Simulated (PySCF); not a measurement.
B3LYP has the VWN-RPA correlation part, as in Gaussian. Excitations are Tamm–Dancoff values on a coarser integration grid. The basis has no diffuse functions, so Rydberg states are missing or too high.

Cartesian coordinates (Å):
```xyz
7

N     -1.1491    -0.0707    -0.0392
C      0.1332     0.5724    -0.0044
C      1.2481    -0.1273     0.0459
O      2.2124    -0.7747     0.0900
H     -1.3513    -0.6132     0.7894
H     -1.2938    -0.6389    -0.8626
H      0.2005     1.6524    -0.0191
```
Charge 0, spin multiplicity 1.

Q: Predict the S1–T1 gap (TDA), total energy and dipole moment from B3LYP-D3(BJ)/def2-TZVP in PySCF 2.14.0.

A: 
| Property | Value |
|---|---|
| S1–T1 gap (TDA) | 0.39 eV |
| total energy | -208.0371 Ha |
| dipole moment | 0.97 D |
